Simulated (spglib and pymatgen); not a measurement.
Space group P4/mmm (No. 123); a = b = 5.9431 Å, c = 10.9195 Å, α = β = γ = 90.00°

```tsv
atom	site	symmetry	x	y	z
Er	4i	2mm.	0.0000	0.5000	0.1948
Ga	2h	4mm	0.5000	0.5000	0.2187
Ga	2g	4mm	0.0000	0.0000	0.1954
Ga	4j	m.2m	0.2189	0.2189	0.0000
Ga	8r	..m	0.2504	0.2504	0.3842
Co	2e	mmm.	0.0000	0.5000	0.5000
Co	1c	4/mmm	0.5000	0.5000	0.0000
```

**Question.** List all atoms of the conventional cell.

**Answer.** 23 atoms, in fractional coordinates:

```
atom       x       y       z
----  ------  ------  ------
Er    0.0000  0.5000  0.1948
Er    0.0000  0.5000  0.8052
Er    0.5000  0.0000  0.1948
Er    0.5000  0.0000  0.8052
Ga    0.5000  0.5000  0.2187
Ga    0.5000  0.5000  0.7813
Ga    0.0000  0.0000  0.1954
Ga    0.0000  0.0000  0.8046
Ga    0.2189  0.2189  0.0000
Ga    0.2189  0.7811  0.0000
Ga    0.7811  0.2189  0.0000
Ga    0.7811  0.7811  0.0000
Ga    0.2504  0.2504  0.3842
Ga    0.2504  0.2504  0.6158
Ga    0.2504  0.7496  0.3842
Ga    0.2504  0.7496  0.6158
Ga    0.7496  0.2504  0.3842
Ga    0.7496  0.2504  0.6158
Ga    0.7496  0.7496  0.3842
Ga    0.7496  0.7496  0.6158
Co    0.0000  0.5000  0.5000
Co    0.5000  0.0000  0.5000
Co    0.5000  0.5000  0.0000
```

The structure is the DFT-relaxed one (GGA, GGA+U or r2SCAN) of Materials Project entry mp-862806. Analysis: spglib and pymatgen, 0.01 Å.
